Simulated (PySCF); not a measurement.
Gas-phase reaction: 2 F + 2 CH3 = CH2CF2 + 2 H2

Method: PySCF energies (xtb for GFN2) plus ideal-gas RRHO corrections (1 bar). † marks an energy on the PBE0/def2-TZVP geometry and frequencies; other levels use their own. Open shells (unrestricted): F (multiplicity 2), CH3 (multiplicity 2); the rest are closed-shell singlets. GFN2 has no spin-polarisation term. Spin-orbit splitting is ignored; it lowers the true energy and changes the entropy of F. B3LYP is the form with VWN-RPA correlation.

ωB97M-V/def2-TZVP† gives ΔH°(298 K) = -809 kJ.

Problem. What do GFN2-xTB, B3LYP/def2-TZVP†, PBE0/def2-QZVP† give?

Solution. GFN2-xTB: -892 kJ; B3LYP/def2-TZVP†: -780 kJ; PBE0/def2-QZVP†: -773 kJ. For scale, ΔH°(298 K) is -809 kJ at this level, -802 kJ at ωB97X-V/def2-TZVP†, and runs from -1046 to -392 kJ over the 20 levels computed.
